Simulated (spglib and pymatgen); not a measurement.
## LiFe(SiO3)2: one structure

The cell below is in an arbitrary setting: basis, origin, orientation and order of atoms are not standard.

```yaml
crystal:
  lattice:
    - [1.76679, -2.60609, 5.80183]
    - [-1.29205, 8.32710, -2.54312]
    - [-6.63324, -2.85967, -5.99351]
  atoms:
    - { symbol: Fe, position: [0.25162, 0.50196, 0.28109] }
    - { symbol: Fe, position: [0.25162, 0.79596, 0.78109] }
    - { symbol: Li, position: [0.25162, 0.15087, 0.78109] }
    - { symbol: Li, position: [0.25162, 0.14705, 0.28109] }
    - { symbol: O, position: [0.16414, 0.35159, 0.59107] }
    - { symbol: O, position: [0.67122, 0.85246, 0.35962] }
    - { symbol: O, position: [0.67122, 0.86506, 0.85962] }
    - { symbol: O, position: [0.82000, 0.09788, 0.18117] }
    - { symbol: O, position: [0.68324, 0.20004, 0.88101] }
    - { symbol: O, position: [0.16414, 0.85885, 0.09107] }
    - { symbol: O, position: [0.68324, 0.52950, 0.38101] }
    - { symbol: O, position: [0.83202, 0.44546, 0.70256] }
    - { symbol: O, position: [0.83202, 0.43286, 0.20256] }
    - { symbol: O, position: [0.33910, 0.43907, 0.97111] }
    - { symbol: O, position: [0.82000, 0.76842, 0.68117] }
    - { symbol: O, position: [0.33910, 0.94633, 0.47111] }
    - { symbol: Si, position: [0.69720, 0.71092, 0.79979] }
    - { symbol: Si, position: [0.80604, 0.26534, 0.76239] }
    - { symbol: Si, position: [0.69720, 0.03258, 0.29979] }
    - { symbol: Si, position: [0.80604, 0.58700, 0.26239] }
```

Reduce this cell to its standard setting and name the space group.

Monoclinic, point group 2/m, Pearson symbol mS40; the primitive cell holds 20 atoms. Sites, in one of the equivalent choices of origin:

Space group C2/c (No. 15); a = 9.840 Å, b = 8.802 Å, c = 5.363 Å, α = 90.00°, β = 110.80°, γ = 90.00°

| atom | site | symmetry | x | y | z |
|---|---|---|---|---|---|
| Li | 4e | 2 | 0.0000 | 0.7481 | 0.2500 |
| Fe | 4e | 2 | 0.0000 | 0.1030 | 0.2500 |
| Si | 8f | 1 | 0.2041 | 0.4108 | 0.2313 |
| O | 8f | 1 | 0.1159 | 0.0853 | 0.6501 |
| O | 8f | 1 | 0.3537 | 0.0036 | 0.0600 |
| O | 8f | 1 | 0.1313 | 0.2437 | 0.1715 |

Coordinates from mp-510708 of the Materials Project (computed, not measured). (spglib and pymatgen; tolerance 0.01 Å.)
